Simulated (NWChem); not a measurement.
Two isomers of C2H4F2OSi, each optimised at PBE0/def2-SVP with NWChem. Flexible species stand in one conformer each, which need not be the lowest. 

A: F[Si]1(F)COC1
B: C(F)(C(=O)[SiH3])F

Task: Which is lower in energy, by how much, and how do their other properties compare?

Result: A is lower by 71.5 kcal/mol in electronic energy; with zero-point energies, B − A = 66.5 kcal/mol.
|  | A | B |
|---|---|---|
| highest occupied level (eV) | -7.76 | -7.50 |
| orbital gap (eV) | 8.90 | 5.54 |
| dipole (D) | 0.32 | 0.52 |
| highest harmonic frequency (cm⁻¹) | 3117 | 3115 |
| zero-point energy (kcal/mol) | 40.8 | 35.8 |
